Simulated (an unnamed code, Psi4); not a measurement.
Two rigid molecules brought together: H4Si2 ··· H3N (SMILES [SiH2]=[SiH2] and N), singlet. Monomers: optimised at B3LYP-D3(BJ) (def2-TZVP), held rigid. Orientation: lowest of the rigid-body minima from ten starts at GFN2-xTB. The monomers approach along the line of their centres of mass (distance R); nothing else relaxes.

Methods: PBE/def2-TZVP, counterpoise-corrected (Psi4); PBE-D3(BJ)/def2-TZVP, counterpoise-corrected (Psi4); wB97X-D/def2-TZVP, counterpoise-corrected (Psi4); CCSD(T)/aug-cc-pVDZ = unnamed code with CCSD(T) on RHF/aug-cc-pVDZ, frozen core, counterpoise-corrected.

Interaction energies in kcal/mol; the last columns give the difference from CCSD(T):

```
R / Å  PBE/def2-TZVP  PBE-D3(BJ)/def2-TZVP  wB97X-D/def2-TZVP  CCSD(T)/aug-cc-pVDZ  PBE/def2-TZVP − CCSD(T)/aug-cc-pVDZ  PBE-D3(BJ)/def2-TZVP − CCSD(T)/aug-cc-pVDZ  wB97X-D/def2-TZVP − CCSD(T)/aug-cc-pVDZ
-----  -------------  --------------------  -----------------  -------------------  -----------------------------------  ------------------------------------------  ---------------------------------------
3.13            4.99                  3.04               4.87                 6.12                                -1.13                                       -3.08                                    -1.24
3.39            2.18                  0.54               1.61                 2.62                                -0.43                                       -2.08                                    -1.01
3.55            1.18                 -0.27               0.53                 1.39                                -0.20                                       -1.65                                    -0.86
3.77            0.37                 -0.83              -0.27                 0.39                                -0.03                                       -1.22                                    -0.66
3.95            0.00                 -1.00              -0.55                -0.04                                 0.04                                       -0.96                                    -0.51
4.22           -0.25                 -1.01              -0.67                -0.34                                 0.09                                       -0.67                                    -0.33
4.59           -0.32                 -0.82              -0.58                -0.41                                 0.09                                       -0.42                                    -0.17
5.07           -0.26                 -0.55              -0.40                -0.33                                 0.07                                       -0.23                                    -0.08
5.78           -0.14                 -0.28              -0.22                -0.19                                 0.05                                       -0.09                                    -0.03
6.77           -0.06                 -0.11              -0.10                -0.09                                 0.03                                       -0.02                                    -0.01
8.05           -0.03                 -0.05              -0.05                -0.04                                 0.01                                       -0.01                                    -0.01
```

PBE/def2-TZVP is furthest from CCSD(T)/aug-cc-pVDZ at 3.13 (-1.13 kcal/mol, below); its mean absolute difference over the points is 0.20 kcal/mol.

PBE-D3(BJ)/def2-TZVP is furthest from CCSD(T)/aug-cc-pVDZ at 3.13 (-3.08 kcal/mol, below); its mean absolute difference over the points is 0.95 kcal/mol.

wB97X-D/def2-TZVP is furthest from CCSD(T)/aug-cc-pVDZ at 3.13 (-1.24 kcal/mol, below); its mean absolute difference over the points is 0.45 kcal/mol.
